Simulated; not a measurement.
# CeSnO3 in P4bm, a phase reached by a soft mode: a soft mode frozen in

Wanted: the energy along a soft mode of CeSnO3 in P4bm, a phase reached by a soft mode and the structure at the end.

Program: an electronic-structure code. Level of theory: DFT PBEsol, scalar-relativistic, plane waves, PAW; PAW set soft_1. Results are calculated unless marked as measured.

The structure was built from a prototype and need not be the compound's stable phase.

### 1. The starting structure

Symmetry: P4bm, No. 100, tetragonal system. Conventional cell: a = 6.047 Å, b = 6.047 Å, c = 4.442 Å, α = 90.00°, β = 90.00°, γ = 90.00°. Nearest to Sn lie 2 O at 2.13 Å. Nearest to Ce lie 6 O at 2.14 to 2.30 Å. Nearest to O lie 1 Sn at 2.13 Å and 2 Ce at 2.26 Å. O has 2 Ce at 2.14 to 2.30 Å nearest. Farther neighbours and most contacts between anions are not listed.

### 2. Linear response at the zone centre

This phase was reached earlier by freezing in an unstable mode of a structure of higher symmetry and relaxing. Its zone-centre modes can show that it is still unstable.

input.yaml

```yaml
crystal:
  lattice:
    - [6.0471053442, 0.0, 0.0]
    - [0.0, 6.0471053442, 0.0]
    - [0.0, 0.0, 4.4418875153]
  atoms:
    - { symbol: Sn, position: [0.5, 0.0, 0.9385525545] }
    - { symbol: Sn, position: [0.0, 0.5, 0.9385525545] }
    - { symbol: Ce, position: [0.0, 0.0, 0.5152696319] }
    - { symbol: Ce, position: [0.5, 0.5, 0.5152696319] }
    - { symbol: O, position: [0.323156156, 0.823156156, 0.6022290602] }
    - { symbol: O, position: [0.676843844, 0.176843844, 0.6022290602] }
    - { symbol: O, position: [0.176843844, 0.323156156, 0.6022290602] }
    - { symbol: O, position: [0.823156156, 0.676843844, 0.6022290602] }
    - { symbol: O, position: [0.0, 0.0, 0.0331553406] }
    - { symbol: O, position: [0.5, 0.5, 0.0331553406] }
kpoints:
  mp_grid: { grid: [6, 6, 6] }
hamiltonian:
  xc: pbesol
  pseudopotentials: { kind: paw, paw: { folder: soft_1 }, xc_functional: pbe }
scf:
  occupations: { method: fixed }
output:
  eigenvalues: true
phonons:
  method: dfpt
  dielectric: true
  rigid_motions: translations
```

On the command line:

```sh
$ dft run input.yaml --threads 8 --pin off --max-ram 16384MiB --backend cpu --events-out ev --progress --plain --runs-dir out
```

Numbers of over 12 decimals in the logs are rounded to 6 here.

Log:

```text
Engine: dft, x86_64-unknown-linux-gnu
Pseudopotentials: kind: paw
Pseudopotential: Sn, paw, valence charge 14, recommended cutoff 420 eV (normal), soft_1/Sn.paw
Pseudopotential: Ce, paw, valence charge 12, recommended cutoff 420 eV (normal), soft_1/Ce.paw
Pseudopotential: O, paw, valence charge 6, recommended cutoff 420 eV (normal), soft_1/O.paw
Functional definition: PBEsol
  exchange = pbesol_x
  correlation = pbesol_c
Crystal: 10 atoms, lattice volume = 162.429 Å³
Basis set: ecut = 420 eV, 3195 PW (Γ), exchange–correlation on 96×96×60 points (8 copies of the dense FFT grid, shifted against one another)
Bands: 54, of which v1, the nominal top of the filled ones, is band 44 counted from 1 (43 counted from 0)
Symmetry: 8 space group operations
k-points: 112 of 216 (irreducible under 1 space group operation, time reversal used)
Non-local potential: Sn, projectors of the file, l = 0: 2, l = 1: 2, l = 2: 2, l = 3: 1
Non-local potential: Ce, projectors of the file, l = 0: 3, l = 1: 2, l = 2: 2, l = 3: 3
Non-local potential: O, projectors of the file, l = 0: 2, l = 1: 2, l = 2: 1
PAW form: soft (Blöchl's): semilocal exchange-correlation on the pseudo side does not see the compensation charge
PAW frozen core: Sn, regenerated for the run's functional, and the local potential with it (the file was generated under x = pbe(κ = 0.804, μ = 0.219515), c = pbe(β = 0.066725))
PAW frozen core: Ce, regenerated for the run's functional, and the local potential with it (the file was generated under x = pbe(κ = 0.804, μ = 0.219515), c = pbe(β = 0.066725))
PAW frozen core: O, regenerated for the run's functional, and the local potential with it (the file was generated under x = pbe(κ = 0.804, μ = 0.219515), c = pbe(β = 0.066725))
PAW one-centre angular grid: Sn, 590 points (default); XC on 64 Gauss nodes
PAW one-centre angular grid: Ce, 590 points (default); XC on 64 Gauss nodes
PAW one-centre angular grid: O, 110 points (default); XC on 64 Gauss nodes
Initial density: superposition of atomic densities (chi_scale 0.1, normalization cell, long waves kept (reshape's long-wave potential 0.00 eV rms))
Initial wavefunctions: pseudopotential atomic-orbital guess
Functional: x = pbesol(κ = 0.804, μ = 0.123457), c = pbesol(β = 0.046)
SCF iter   1: F=—  HF=-28246.311905 eV  |F-HF|=—  |Δ(HF+E_count)|=         —  Δρ=1.22e-1  dr2=4.07e1  ethr=3.10e-3  ⟨swp⟩=3.0  Hψ=20926  notcnv=0  defer=247
preconditioner: auto → Resta (q_TF=auto, 2.463 Å⁻¹)  ε∞=6.7  [insulator: Δε(μ)=0.000 eV  Ē_g=11.145 eV  n_scr=38 (ndim 8)  ℏωp=26.7 eV  f_vac=0.000  ε∞_Penn≈6.7]
SCF iter   2: F=—  HF=-28250.769728 eV  |F-HF|=—  |Δ(HF+E_count)|=    4.46e0  Δρ=1.26e-1  dr2=2.65e1  ethr=3.10e-3  ⟨swp⟩=4.7  Hψ=16740  notcnv=0  defer=878
SCF iter   3: F=—  HF=-28244.677722 eV  |F-HF|=—  |Δ(HF+E_count)|=    6.09e0  Δρ=6.30e-2  dr2=6.00e0  ethr=3.10e-3  ⟨swp⟩=4.6  Hψ=16901  notcnv=0  defer=697
SCF iter   4: F=—  HF=-28243.674445 eV  |F-HF|=—  |Δ(HF+E_count)|=    1.00e0  Δρ=3.65e-2  dr2=4.13e0  ethr=3.10e-3  ⟨swp⟩=4.6  Hψ=18193  notcnv=0  defer=432
SCF iter   5: F=—  HF=-28243.663237 eV  |F-HF|=—  |Δ(HF+E_count)|=   1.12e-2  Δρ=4.88e-2  dr2=5.66e0  ethr=3.10e-3  ⟨swp⟩=2.0  Hψ=7162  notcnv=0  defer=323
SCF iter   6: F=—  HF=-28243.172459 eV  |F-HF|=—  |Δ(HF+E_count)|=   4.91e-1  Δρ=7.68e-3  dr2=9.02e-2  ethr=3.10e-3  ⟨swp⟩=2.9  Hψ=8433  notcnv=0  defer=351
SCF iter   7: F=—  HF=-28243.164026 eV  |F-HF|=—  |Δ(HF+E_count)|=   8.43e-3  Δρ=5.18e-3  dr2=4.84e-2  ethr=1.03e-4  ⟨swp⟩=3.5  Hψ=9125  notcnv=0  defer=839
SCF iter   8: F=—  HF=-28243.164709 eV  |F-HF|=—  |Δ(HF+E_count)|=   6.83e-4  Δρ=5.36e-3  dr2=5.87e-2  ethr=5.50e-5  ⟨swp⟩=4.1  Hψ=12288  notcnv=0  defer=868
SCF iter   9: F=—  HF=-28243.158208 eV  |F-HF|=—  |Δ(HF+E_count)|=   6.50e-3  Δρ=1.91e-3  dr2=7.63e-3  ethr=5.50e-5  ⟨swp⟩=2.8  Hψ=7350  notcnv=0  defer=783
SCF iter  10: F=—  HF=-28243.157214 eV  |F-HF|=—  |Δ(HF+E_count)|=   9.94e-4  Δρ=3.64e-4  dr2=2.87e-4  ethr=8.67e-6  ⟨swp⟩=3.3  Hψ=7498  notcnv=0  defer=886
[...]
SCF iter  14: F=—  HF=-28243.157192 eV  |F-HF|=—  |Δ(HF+E_count)|=   1.78e-9  Δρ=3.15e-6  dr2=1.56e-8  ethr=1.56e-11  ⟨swp⟩=2.0  Hψ=9380  notcnv=0  defer=351
SCF iter  15: F=—  HF=-28243.157192 eV  |F-HF|=—  |Δ(HF+E_count)|=   1.72e-9  Δρ=4.60e-7  dr2=3.55e-10  ethr=1.56e-11  ⟨swp⟩=2.0  Hψ=7810  notcnv=0  defer=351
SCF iter  16: F=-28243.157192 eV  HF=-28243.157192 eV  |F-HF|=3.64e-12  |Δ(HF+E_count)|=  2.18e-11  Δρ=8.29e-8  dr2=1.16e-11  ethr=1.00e-12  ⟨swp⟩=18.3  Hψ=44526  notcnv=0
SCF 1 converged in 16 iterations: F = -28243.157192 eV  dr2 = 1.16e-11
  greatest PAW one-centre occupation: 0.993 electrons in one spin orbital (limit 2), on the Sn atom at site 1 (counted from 0), in its partial waves of l = 2
DFPT response loops at Γ: preconditioner auto → Resta (q_TF=auto, 2.463 Å⁻¹)  ε∞=6.8 (no band partly filled); β = 1.00, the filter's whole step (`scf.mixing.beta` (0.50) is not read by the response loops at its default; to damp them type it under 1.00, their step now; it binds the ground state too); Broyden in place of MSR1
── the response to a field inside a basis, on 6×6×6 k-points: an SCF that follows is theirs, and a resumed run solves both again ──
Bands: 45, of which v1, the nominal top of the filled ones, is band 44 counted from 1 (43 counted from 0)
k-points: 18 of 216 (time reversal used)
Initial density: handed on by an earlier stage of this run
Initial wavefunctions: pseudopotential atomic-orbital guess (no wavefunctions were taken with the density)
Eigensolver: Dense (18 Hₖ)
SCF iter   1: F=—  HF=-28242.734309 eV  |F-HF|=—  |Δ(HF+E_count)|=         —  Δρ=6.03e-4  dr2=1.96e-4  ethr=1.00e-1
preconditioner: auto → Resta (q_TF=auto, 2.463 Å⁻¹)  ε∞=5.9  [insulator: Δε(μ)=1.404 eV  Ē_g=12.106 eV  n_scr=38 (ndim 8)  ℏωp=26.7 eV  f_vac=0.005  ε∞_Penn≈5.9]
SCF iter   2: F=—  HF=-28242.734374 eV  |F-HF|=—  |Δ(HF+E_count)|=   6.49e-5  Δρ=3.89e-4  dr2=1.36e-4  ethr=2.22e-7
SCF iter   3: F=—  HF=-28242.734422 eV  |F-HF|=—  |Δ(HF+E_count)|=   4.74e-5  Δρ=2.94e-4  dr2=1.76e-4  ethr=1.55e-7
SCF iter   4: F=—  HF=-28242.734405 eV  |F-HF|=—  |Δ(HF+E_count)|=   1.63e-5  Δρ=1.10e-4  dr2=1.65e-5  ethr=1.55e-7
SCF iter   5: F=—  HF=-28242.734404 eV  |F-HF|=—  |Δ(HF+E_count)|=   8.98e-7  Δρ=2.36e-5  dr2=1.02e-6  ethr=1.88e-8
SCF iter   6: F=—  HF=-28242.734405 eV  |F-HF|=—  |Δ(HF+E_count)|=   3.61e-7  Δρ=2.37e-5  dr2=9.38e-7  ethr=1.15e-9
SCF iter   7: F=-28242.734405 eV  HF=-28242.734405 eV  |F-HF|=6.36e-9  |Δ(HF+E_count)|=   9.40e-8  Δρ=4.08e-6  dr2=3.08e-8  ethr=1.07e-9
SCF 1 converged in 7 iterations: F = -28242.734405 eV  dr2 = 3.08e-8
  greatest PAW one-centre occupation: 0.993 electrons in one spin orbital (limit 2), on the Sn atom at site 0 (counted from 0), in its partial waves of l = 2
DFPT response loops at Γ: preconditioner auto → Resta (q_TF=auto, 2.463 Å⁻¹)  ε∞=6.5 (no band partly filled); β = 1.00, the filter's whole step (`scf.mixing.beta` (0.50) is not read by the response loops at its default; to damp them type it under 1.00, their step now; it binds the ground state too); Broyden in place of MSR1
SCF converged after 16 iterations
Free energy (F): -28243.157192 eV
Harris-Foulkes:  -28243.157192 eV  (|F-HF|=3.64e-12)
Internal energy: -28243.157192 eV  (E = F + TS)
E sigma→0 (E₀):  -28243.157192 eV
Fermi energy:    8.825765 eV
--- Per-component energies (eV) ---
  E_band       = -257.205694
  E_kinetic    = 1819.948464
  E_local      = -5004.176060  (includes V_loc(G=0)·N_el)
  E_nonlocal   = 811.057851
  E_hartree    = 2117.556471
  E_xc         = -968.365889
  E_vxc        = -1052.161599  (∫ρ·V_xc dr)
  E_paw        = -20497.166396  (= ΣΔE_a)
  E_vpaw       = -1066.992461  (= ΣTr[D̂ρ^β])
  E_aug_tail   = 0.005110  (compensation charges beyond the density's cutoff)
  E_ewald      = -6523.249850
  E_core_change = 1.233106  (= ΣΔE_core)
  E_smearing   = -0.000000  (= −TS)
  E_closure    = 0.000000  (closes the sum)
  Σ components = -28243.157192   (vs F -28243.157192, Δ=0.00e0)
--- Band table (eV; the first three rows and the last of 112) ---
  k-point 0: bands = [... 40 lower, 7.0700, 7.4441, 7.9924, 8.0329, 10.1866, 10.2314, 10.2314, 10.2403, ... 6 higher]
  k-point 1: bands = [... 40 lower, 7.3832, 7.4545, 7.6086, 7.6408, 10.2094, 10.2367, 10.2384, 10.2384, ... 6 higher]
  k-point 2: bands = [... 40 lower, 7.6793, 7.6793, 7.7811, 8.3339, 10.2295, 10.2460, 10.2460, 10.2530, ... 6 higher]
  k-point 111: bands = [... 40 lower, 7.8138, 7.8138, 8.7161, 8.7161, 10.1127, 10.1127, 10.3063, 10.3063, ... 6 higher]
--- Phonons (Γ-DFPT): 8 representative perturbations + reference, on 112 of 216 k-points (Σ response iterations 32) ---
  k mesh reduced under 1 symmetry operation, with k and −k counted as one. Each operation leaves every solved perturbation unchanged. A smaller set is not considered because the run solves the response to a homogeneous field
  ASR residual: 3.060e-5 → 0.000e0 eV/Å²; symmetrization residual: 5.220e-6 eV/Å²
  ASR residual per site (eV/Å²): 9.63e-6 9.63e-6 1.34e-5 1.34e-5 1.40e-5 1.40e-5 1.40e-5 1.40e-5 3.06e-5 3.06e-5
  Γ frequencies (cm⁻¹): -67.57 -67.57 -48.35 -48.35 0.00 0.00 0.00 50.68 50.68 93.92 98.39 147.97 156.56 156.56 193.77 198.82 198.82 236.43 236.43 248.72 359.71 359.71 361.88 363.71 364.45 394.04 394.04 423.30 447.28 587.49
  ε∞ (high-frequency dielectric tensor):
        7.203646     0.000000     0.000000
        0.000000     7.203646    -0.000000
        0.000000    -0.000000     7.755504
  softest optical mode at Γ: -67.57 cm⁻¹; the repairs (sum rule, projections) moved no ω² at Γ by more than (1.80 cm⁻¹)²
  Born effective charges Z* (e; rows j = field, columns β = displacement):
    site 0:
         3.18505    0.83259    0.00000
         0.83259    3.18505    0.00000
         0.00000    0.00000    2.95968
    site 1:
         3.18505   -0.83259    0.00000
        -0.83259    3.18505   -0.00000
         0.00000   -0.00000    2.95968
    site 2:
         5.29492    0.11266    0.00000
        -0.11266    5.29492   -0.00000
         0.00000   -0.00000    7.01169
    site 3:
         5.29492   -0.11266    0.00000
         0.11266    5.29492    0.00000
         0.00000   -0.00000    7.01169
    site 4:
        -3.23472    0.77677   -0.52878
         0.77677   -3.23472   -0.52878
        -0.44249   -0.44249   -2.22188
    site 5:
        -3.23472    0.77677    0.52878
         0.77677   -3.23472    0.52878
         0.44249    0.44249   -2.22188
    site 6:
        -3.23472   -0.77677    0.52878
        -0.77677   -3.23472   -0.52878
         0.44249   -0.44249   -2.22188
    site 7:
        -3.23472   -0.77677   -0.52878
        -0.77677   -3.23472    0.52878
        -0.44249    0.44249   -2.22188
    site 8:
        -2.01052   -0.20568   -0.00000
         0.20568   -2.01052    0.00000
        -0.00000    0.00000   -5.52760
    site 9:
        -2.01052    0.20568   -0.00000
        -0.20568   -2.01052   -0.00000
        -0.00000    0.00000   -5.52760
  Z* charge neutrality: 5.274e-3 e pre-enforcement
  solved inside a basis spanned on kpoints, on 6×6×6 k-points, its susceptibility summed on 6×6×10: ε∞ is read to err by 4.8e-2, Z* by 4.2e-2 e (field_mesh: kpoints solves on kpoints); Z* is corrected for what the basis lacks
  optical modes at Γ without the LO–TO term, one row a degenerate level:
      ω (cm⁻¹)  modes    IR ((D/Å)²/amu)
        -67.57      2             5.6307
        -48.35      2            16.8866
         50.68      2             9.2955
         93.92      1             0.0000
         98.39      1             0.0000
        147.97      1             7.6846
        156.56      2            17.9906
[...]
optical modes at Γ + LO–TO along q̂ = [1.0000, 0.0000, 0.0000]:
      ω (cm⁻¹)  modes    IR ((D/Å)²/amu)
[...]
optical modes at Γ + LO–TO along q̂ = [0.0000, 1.0000, 0.0000]:
      ω (cm⁻¹)  modes    IR ((D/Å)²/amu)
[...]
optical modes at Γ + LO–TO along q̂ = [0.0000, 0.0000, 1.0000]:
      ω (cm⁻¹)  modes    IR ((D/Å)²/amu)
[...]
198.82      2            17.9455
        236.43      2             0.0951
        238.53      1             3.1278
        248.72      1             0.0000
        359.71      2            86.2603
        363.71      1             0.0000
        364.45      1             0.0000
        394.04      2            27.2475
        422.97      1             0.0556
        447.28      1             0.0000
        586.79      1           135.1038
        587.49      1             0.0000
```

It took 3.2 min on 8 threads of Intel Xeon 6975P-C (Granite Rapids), shared host; peak memory 4.5 GiB; 21 min of CPU time.

Numbers from this step:

| Property | Result |
| --- | --- |
| gap on the k-mesh | 1.287 eV |
| volume per atom | 16.24 Å³ |
| sum-rule residual before enforcement | 3.06e-5 eV/Å² |
| miss of the charge sum rule | 0.005274 e |
| estimated error of the dielectric tensor | 0.04830 |
| estimated error of the Born charges | 0.04230 e |
| point group | 4mm |
| highest optical mode at the zone centre (no LO-TO term) | 587.5 cm⁻¹ |
| lowest optical zone-centre mode | -67.57 cm⁻¹ |
| mean high-frequency dielectric constant | 7.388 |
| largest Born charge (third of the trace) | 5.867 e |
| top of the zone-centre spectrum with the field | 587.5 cm⁻¹ |

Without the LO-TO term. Patterns of degenerate modes are one choice out of their space. The modes at Γ (shares of kinetic energy by element, %) (negative means imaginary):

| mode | frequency (cm⁻¹) | symmetry | Sn % | Ce % | O % |
| --- | --- | --- | --- | --- | --- |
| 1 | -67.6 | E | 29 | 1 | 70 |
| 2 | -67.6 | E | 29 | 1 | 70 |
| 3 | -48.4 | E | 68 | 8 | 24 |
| 4 | -48.4 | E | 68 | 8 | 24 |
| 5 | 0.0 | acoustic | 39 | 46 | 16 |
| 6 | 0.0 | acoustic | 39 | 46 | 16 |
| 7 | 0.0 | acoustic | 39 | 46 | 16 |
| 8 | 50.7 | E | 25 | 16 | 58 |
| 9 | 50.7 | E | 25 | 16 | 58 |
| 10 | 93.9 | A2 | 0 | 96 | 4 |
| 11 | 98.4 | B2 | 84 | 0 | 16 |
| 12 | 148.0 | A1 | 42 | 51 | 7 |
| 13 | 156.6 | E | 12 | 46 | 42 |
| 14 | 156.6 | E | 12 | 46 | 42 |
| 15 | 193.8 | A1 | 11 | 1 | 88 |
| 16 | 198.8 | E | 2 | 34 | 63 |
| 17 | 198.8 | E | 2 | 34 | 63 |
| 18 | 236.4 | E | 19 | 44 | 37 |
| 19 | 236.4 | E | 19 | 44 | 37 |
| 20 | 248.7 | B2 | 12 | 0 | 88 |
| 21 | 359.7 | E | 5 | 2 | 93 |
| 22 | 359.7 | E | 5 | 2 | 93 |
| 23 | 361.9 | A1 | 4 | 2 | 94 |
| 24 | 363.7 | B1 | 0 | 0 | 100 |
| 25 | 364.4 | A2 | 0 | 3 | 97 |
| 26 | 394.0 | E | 1 | 3 | 96 |
| 27 | 394.0 | E | 1 | 3 | 96 |
| 28 | 423.3 | A1 | 4 | 0 | 95 |
| 29 | 447.3 | B2 | 3 | 0 | 97 |
| 30 | 587.5 | A2 | 0 | 0 | 100 |

Displacements in mode 2 (-67.6 cm⁻¹), the largest set to 1:
```
Sn1  0.02  0.14  0.00
Sn2  0.23 -0.27  0.00
Ce3 -0.04  0.02  0.00
Ce4 -0.04  0.02  0.00
O5  -0.12 -0.01  0.13
O6  -0.12 -0.01 -0.13
O7  -0.22  0.18 -0.39
O8  -0.22  0.18  0.39
O9   0.26  1.00  0.00
O10 -0.65 -0.81  0.00
```

Displacements in mode 16 (198.8 cm⁻¹), the largest set to 1:
```
Sn1  0.00 -0.16  0.00
Sn2 -0.03 -0.17  0.00
Ce3  0.48  0.31  0.00
Ce4 -0.42  0.38  0.00
O5  -0.85 -0.97  1.00
O6  -0.85 -0.97 -1.00
O7   0.71 -0.85  0.86
O8   0.71 -0.85 -0.86
O9   0.74 -0.03  0.00
O10 -0.74  0.09  0.00
```

Before it was imposed, the acoustic sum rule was missed by 3.1e-5 eV/Å² and the charge sum rule by 0.0053 e. Small misses are needed for a sound result but don't prove that mesh and cutoff are converged. The lowest optical mode is imaginary, 67.6i cm⁻¹, so the energy falls along it.

### 3. The mode frozen in, largest atomic shift 0 Å

The mode followed lies at Γ with frequency 67.6i cm⁻¹ and is 2-fold degenerate, the softest among the wavevectors solved. At small amplitude the distorted cell has space group no. 7 by a symmetry search on the positions. The undistorted cell that holds it gives the zero of energy on the same k mesh.

input.yaml, as its differences from that of step 2:

```diff
@@ -22,8 +22,6 @@
 scf:
-  occupations: { method: fixed }
+  occupations: { method: gaussian, width: 0.02 }
 output:
+  forces: true
+  stress: true
   eigenvalues: true
-phonons:
-  method: dfpt
-  dielectric: true
-  rigid_motions: translations
```

Log:

```text
band count auto-derived: 63 (N_el = 88.0; filled up to band 44; 54 by the electrons, moments and atoms)
[...]
Crystal: 10 atoms, lattice volume = 162.429 Å³
Basis set: ecut = 420 eV, 3195 PW (Γ), exchange–correlation on 90×90×60 points (8 copies of the dense FFT grid, shifted against one another)
[...]
k-point 0: bands = [... 40 lower, 7.0700, 7.4441, 7.9924, 8.0329, 10.1865, 10.2313, 10.2313, 10.2403, ... 15 higher]
  k-point 1: bands = [... 40 lower, 7.3832, 7.4545, 7.6086, 7.6408, 10.2094, 10.2366, 10.2384, 10.2384, ... 15 higher]
  k-point 2: bands = [... 40 lower, 7.6794, 7.6794, 7.7811, 8.3339, 10.2294, 10.2460, 10.2460, 10.2529, ... 15 higher]
  k-point 39: bands = [... 40 lower, 7.8139, 7.8139, 8.7161, 8.7161, 10.1126, 10.1126, 10.3063, 10.3063, ... 15 higher]
[key lines of the parts left out:]
SCF converged after 10 iterations
Free energy (F): -28243.157192 eV
Fermi energy:    9.469107 eV
P = ⅓ Tr σ = 0.0070 GPa (0.070 kbar)
```

Elapsed: 4.4 s, on 8 threads; peak memory 0.9 GiB; 30 s of CPU time.

This step gave:

- pressure: 0.007005 GPa
- energy from the undistorted cell: 0 meV/atom

At this level the gap is 1.29 eV on the k-mesh of the self-consistent run, which can miss the band edges.

### 4. The mode frozen in, largest atomic shift 0.6 Å

The atoms are moved along the unstable eigenvector, the largest shift by 0.6 Å, with the cell fixed.

input.yaml, the sections that differ from step 3:

```yaml
crystal:
  lattice:
    - [6.0471053442, 0.0, 0.0]
    - [0.0, 6.0471053442, 0.0]
    - [0.0, 0.0, 4.4418875153]
  atoms:
    - { symbol: Sn, position: [0.4778227588, -0.0133903294, 0.9385525545] }
    - { symbol: Sn, position: [0.0221772412, 0.4866096706, 0.9385525545] }
    - { symbol: Ce, position: [-1.64269e-05, 0.0048107139, 0.5152696319] }
    - { symbol: Ce, position: [0.5000164269, 0.5048107139, 0.5152696319] }
    - { symbol: O, position: [0.3331228499, 0.8413472937, 0.5644423441] }
    - { symbol: O, position: [0.6868105379, 0.1950349817, 0.6400157763] }
    - { symbol: O, position: [0.1668771501, 0.3413472937, 0.5644423441] }
    - { symbol: O, position: [0.8131894621, 0.6950349817, 0.6400157763] }
    - { symbol: O, position: [0.0970076467, 0.0208405519, 0.0331553406] }
    - { symbol: O, position: [0.4029923533, 0.5208405519, 0.0331553406] }
# kpoints, hamiltonian, scf, output: as in step 3
```

Log:

```text
[...]
Crystal: 10 atoms, lattice volume = 162.429 Å³
Basis set: ecut = 420 eV, 3195 PW (Γ), exchange–correlation on 90×90×60 points (8 copies of the dense FFT grid, shifted against one another)
Bands: 63, of which v1, the nominal top of the filled ones, is band 44 counted from 1 (43 counted from 0)
Symmetry: 2 space group operations
[...]
k-points: 80 of 216 (time reversal used)
[...]
k-point 0: bands = [... 40 lower, 7.3936, 7.9678, 8.0577, 8.5657, 9.9899, 10.0317, 10.0733, 10.0909, ... 15 higher]
  k-point 1: bands = [... 40 lower, 7.4879, 7.7053, 7.9950, 8.5286, 10.0161, 10.0312, 10.0781, 10.0924, ... 15 higher]
  k-point 2: bands = [... 40 lower, 7.5681, 7.5839, 8.4997, 8.5188, 10.0302, 10.0479, 10.0909, 10.0928, ... 15 higher]
  k-point 79: bands = [... 40 lower, 7.7112, 7.7112, 8.9680, 8.9680, 10.0063, 10.0063, 10.0997, 10.0997, ... 15 higher]
[key lines of the parts left out:]
SCF converged after 11 iterations
Free energy (F): -28243.246537 eV
Fermi energy:    9.531326 eV
P = ⅓ Tr σ = -1.8103 GPa (-18.103 kbar)
```

The job ended after 9 s (8 threads; peak memory 1.1 GiB).

Numbers from this step:

- pressure: -1.810 GPa
- gap on the k-mesh: 0.9175 eV
- energy from the undistorted cell: -8.934 meV/atom

The energy, extrapolated to zero smearing, is -8.93 meV/atom against the undistorted cell.

The run ends at a pressure of -1.81 GPa, with forces up to 0.72 eV/Å.

[end of part 1 of 3]

[Logs are printed without paths, hosts, clocks, repeated set-up lines and the standing remarks that a program may print on its own settings, such as how far it seeks lower states.]

[Hosts, paths, dates, database ids (printed as entryN), source tags and the programs' standing remarks are cut or masked in the printed files.]
